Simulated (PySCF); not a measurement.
Gas-phase reaction: GeH₂ + GeH₄ → 2 GeH₃

Energies from PySCF (xtb for GFN2), thermal terms from the rigid-rotor harmonic-oscillator model, ideal gas at 1 bar. † marks an energy on the PBE0/def2-TZVP geometry and frequencies; other levels use their own. CCSD(T) freezes the core. Open shells (unrestricted): GeH₃ (multiplicity 2); the rest are closed-shell singlets. GFN2 has no spin-polarisation term. Ge: all electrons, no relativistic terms. GeH₂, GeH₃: computed as isolated molecules; such fragments, hydroxides, amides, oligomers or adducts are transient or little studied in the gas. CCSD(T) isn't extrapolated to the basis-set limit; its ΔH°(298 K) is 96.4 kJ in def2-SVP and 101.0 kJ in def2-TZVPP. The harmonic model lacks anharmonicity and excited electronic states, which grow with temperature; levels with a mode under 35 cm⁻¹ are left out.

| level | ΔE electronic, kJ | ΔH°(298 K), kJ | ΔS°(298 K), J/K | ΔG°(2000 K), kJ |
|---|---|---|---|---|
| CCSD(T)/def2-TZVPP† | 102 | 101 | 22 | 54 |
| GFN2-xTB | 233 | 224 | 22 | 173 |
| HF/def2-TZVP† | 46 | 45 | 22 | -1 |
| PBE/def2-TZVP† | 98 | 98 | 22 | 51 |
| PBE0/def2-QZVP† | 89 | 88 | 22 | 42 |
| PBE0/def2-TZVP | 90 | 90 | 22 | 43 |
| LDA/def2-TZVP† | 106 | 105 | 22 | 59 |
| ωB97X-V/def2-TZVP† | 111 | 110 | 22 | 63 |
ΔH° is lowest at HF/def2-TZVP† and highest at GFN2-xTB. No reference value is set beside these.
